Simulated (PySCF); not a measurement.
PySCF input file for AlCl2, SMILES [Cl][Al+][Cl], charge +1, PBE0/pcJ-1. Geometry: TPSSh-D3(BJ)/def2-TZVP. The multiplicity is an assumed one; other spin states were not compared. The isomer is the one that the SMILES or the coordinates give; other isomers of the formula were not compared.

```python
import numpy as np
from pyscf import gto, scf, dft
from pyscf.prop.ssc import rks as ssc

mol = gto.M(
    atom='''
    Al    0.00000000    0.00000000    0.00000000
    Cl    0.00000000    0.00000000   -2.00208231
    Cl    0.00000000    0.00000000    2.00208231
    ''',
    basis='pcJ-1',
    charge=1,
    spin=0,
    max_memory=1600,
    verbose=3,
)
mf = dft.RKS(mol, xc='pbe0')
mf.grids.level = 3
mf.conv_tol = 1e-10
mf.max_cycle = 100
mf.kernel()
j = ssc.SSC(mf)
j.with_fcsd = True
j.max_cycle_cphf = 80
j.conv_tol = 1e-7
e11 = j.kernel()
```

Output:

```
converged SCF energy = -1154.72876110129
Reduced spin-spin coupling constant K (Hz)
               #0        #1        #2
        0 Al   0.00000
        1 Cl -122.97663   0.00000
        2 Cl -122.97426 -21.58114   0.00000
Spin-spin coupling constant J (Hz)
               #0        #1        #2
        0 Al   0.00000
        1 Cl -98.14719   0.00000
        2 Cl -98.14530  -6.47892   0.00000
```

Self-consistency was reached.

Cost: around 22 core-seconds (rough).
